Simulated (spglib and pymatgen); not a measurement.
Simulated powder pattern, Fe Kα, λ = 1.93735 Å (kinematic, ideal powder, no thermal factors, no anomalous dispersion; the 14 strongest lines at most, above 1 %, up to 2θ = 90°):

```json
[
 {"2θ (°)": "39.70", "I/Imax (%)": "37"},
 {"2θ (°)": "42.20", "I/Imax (%)": "25"},
 {"2θ (°)": "45.62", "I/Imax (%)": "47"},
 {"2θ (°)": "46.41", "I/Imax (%)": "39"},
 {"2θ (°)": "47.62", "I/Imax (%)": "24"},
 {"2θ (°)": "49.10", "I/Imax (%)": "76"},
 {"2θ (°)": "49.65", "I/Imax (%)": "100"},
 {"2θ (°)": "51.57", "I/Imax (%)": "21"},
 {"2θ (°)": "54.91", "I/Imax (%)": "22"},
 {"2θ (°)": "56.09", "I/Imax (%)": "33"},
 {"2θ (°)": "56.87", "I/Imax (%)": "23"},
 {"2θ (°)": "57.60", "I/Imax (%)": "42"},
 {"2θ (°)": "59.47", "I/Imax (%)": "39"},
 {"2θ (°)": "88.48", "I/Imax (%)": "21"}
]
```

### Question
Which structure gives this pattern?
(A) Tm(CuTe)3, Pmn2₁ (No. 31), a = 12.7260 Å, b = 7.5975 Å, c = 6.9061 Å, α = β = γ = 90.00°
(B) TmCu5Sn, Pnma (No. 62), a = 8.0912 Å, b = 4.9171 Å, c = 10.5086 Å, α = β = γ = 90.00°
(C) Tm6Ni2Sn, Immm (No. 71), a = 9.2466 Å, b = 9.4705 Å, c = 10.0083 Å, α = β = γ = 90.00°
(D) TmCuSi, P-6m2 (No. 187), a = b = 4.1246 Å, c = 3.6115 Å, α = β = 90.00°, γ = 120.00°

### Answer
B, TmCu5Sn, Pnma (No. 62), a = 8.0912 Å, b = 4.9171 Å, c = 10.5086 Å, α = β = γ = 90.00°

Other candidates: Tm(CuTe)3, DFT-relaxed, Materials Project mp-640889; Tm6Ni2Sn, DFT-relaxed, Materials Project mp-1188573; TmCuSi, DFT-relaxed, Materials Project mp-1216594.

Structure: Materials Project mp-1208066, relaxed with DFT. By spglib and pymatgen, symprec 0.01 Å.
